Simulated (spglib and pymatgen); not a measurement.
Space group Cmcm (No. 63); a = 4.778 Å, b = 17.241 Å, c = 4.559 Å, α = β = γ = 90.00°

```
atom  site  symmetry       x       y       z
----  ----  --------  ------  ------  ------
Ca      4c       m2m  0.0000  0.1015  0.7500
Bi      4c       m2m  0.0000  0.5638  0.2500
Bi      4c       m2m  0.0000  0.2559  0.2500
```

Generate every atomic position in the conventional cell.

12 atoms, in fractional coordinates:

| atom | x | y | z |
|---|---|---|---|
| Ca | 0.0000 | 0.1015 | 0.7500 |
| Ca | 0.0000 | 0.8985 | 0.2500 |
| Ca | 0.5000 | 0.3985 | 0.2500 |
| Ca | 0.5000 | 0.6015 | 0.7500 |
| Bi | 0.0000 | 0.4362 | 0.7500 |
| Bi | 0.0000 | 0.5638 | 0.2500 |
| Bi | 0.5000 | 0.0638 | 0.2500 |
| Bi | 0.5000 | 0.9362 | 0.7500 |
| Bi | 0.0000 | 0.2559 | 0.2500 |
| Bi | 0.0000 | 0.7441 | 0.7500 |
| Bi | 0.5000 | 0.2441 | 0.7500 |
| Bi | 0.5000 | 0.7559 | 0.2500 |

Coordinates from mp-1077466 of the Materials Project (computed, not measured). By spglib and pymatgen, symprec 0.01 Å.
